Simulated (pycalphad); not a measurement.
Source of the numbers: pycalphad with the COST 507 light-alloy database (1999); pressure 1 atm. These are 1990s assessments: newer ones move some temperatures and phases. Amounts are mole fractions of atoms.

**Question.** Give the equilibrium state of Al-47.1Cu (at.%) at 377 °C.

**Answer.** 
```
T = 650.00 K, P = 101325 Pa, N = 1 mol of atoms
G = -42242 J/mol, H = -10221 J/mol, S = 49.26 J/(mol K)  (SER reference)
chemical potentials (J/mol): Al -26874, Cu -59503
phase             fraction      x(Al)      x(Cu)
ALCU_ETA            0.8231     0.4993     0.5007
ALCU_THETA          0.1769     0.6671     0.3329
```

**Question.** Give the equilibrium state of Al-47.1Cu (at.%) at 737 °C.

**Answer.** 
```
T = 1010.00 K, P = 101325 Pa, N = 1 mol of atoms
G = -63681 J/mol, H = 11070 J/mol, S = 74.01 J/(mol K)  (SER reference)
chemical potentials (J/mol): Al -52734, Cu -75975
phase             fraction      x(Al)      x(Cu)
LIQUID              0.6276     0.5790     0.4210
ALCU_EPSILON        0.3724     0.4448     0.5552
```

Database names, with the compositions (at.%) that they take in these runs: ALCU_EPSILON: Cu 54-56 Al 44-46; ALCU_ETA: Cu 50 Al 49; ALCU_THETA: Al 67 Cu 33.
